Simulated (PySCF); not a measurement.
Gas-phase reaction: SnH₄ + Cl ⇌ SnHCl + 3 H

Computed with PySCF (xtb for GFN2) and rigid-rotor harmonic-oscillator thermochemistry at 1 bar. † marks an energy on the PBE0/def2-TZVP geometry and frequencies; other levels use their own. CCSD(T) freezes the core. Open shells (unrestricted): Cl (multiplicity 2, electronic degeneracy 6), H (multiplicity 2); the rest are closed-shell singlets. GFN2 has no spin-polarisation term. Spin-orbit splitting is ignored; it lowers the true energy and changes the entropy of Cl. Sn: scalar-relativistic def2 core potential, no spin-orbit coupling. SnHCl: computed as isolated molecules; such fragments, hydroxides, amides, oligomers or adducts are transient or little studied in the gas. CCSD(T) isn't extrapolated to the basis-set limit; its ΔH°(298 K) is 409.8 kJ in def2-SVP and 416.2 kJ in def2-TZVPP. The harmonic model lacks anharmonicity and excited electronic states, which grow with temperature; levels with a mode under 35 cm⁻¹ are left out.

```
level                ΔE electronic, kJ  ΔH°(298 K), kJ  ΔS°(298 K), J/K  ΔG°(800 K), kJ
-------------------  -----------------  --------------  ---------------  --------------
CCSD(T)/def2-TZVPP†                456             416              221             231
GFN2-xTB                           451             410              225             222
PBE/def2-TZVP†                     392             352              221             167
PBE0/def2-QZVP†                    415             375              221             190
PBE0/def2-TZVP                     414             374              221             189
ωB97X-V/def2-TZVP†                 443             403              221             218
```
ΔH° is lowest at PBE/def2-TZVP† and highest at CCSD(T)/def2-TZVPP†. No reference value is set beside these.
